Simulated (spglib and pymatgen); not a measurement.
This cell was written in a non-standard basis with a shifted origin.

```
CELL_PARAMETERS angstrom
     -2.09884     3.63529    12.16840
     -6.29651     3.63529     0.00000
     -4.19767     0.00000    12.16840
ATOMIC_POSITIONS crystal
  Ce 0.79496 0.65535 0.47521
  Ce 0.13020 0.32011 0.81045
  Ce 0.29496 0.15535 0.97521
  Ce 0.63020 0.82011 0.31045
  I  0.04138 0.74227 0.72163
  I  0.88378 0.23320 0.56403
  I  0.54138 0.24227 0.22163
  I  0.38378 0.73320 0.06403
  Si 0.71513 0.06852 0.39537
  Si 0.71004 0.40694 0.39028
  Si 0.21004 0.90694 0.89028
  Si 0.21513 0.56852 0.89537
```

Find the space group, the conventional cell and the occupied Wyckoff positions.

Trigonal, point group -3m, Pearson symbol hP6; the primitive cell holds 6 atoms. Sites, in one of the equivalent choices of origin:

Space group P-3m1 (No. 164); a = b = 4.198 Å, c = 12.168 Å, α = β = 90.00°, γ = 120.00°

```
atom  site  symmetry       x       y       z
----  ----  --------  ------  ------  ------
Ce      2c       3m.  0.0000  0.0000  0.1648
Si      2d       3m.  0.6667  0.3333  0.0051
I       2d       3m.  0.3333  0.6667  0.3424
```

Coordinates from mp-29535 of the Materials Project (computed, not measured). Analysis: spglib and pymatgen, 0.01 Å.
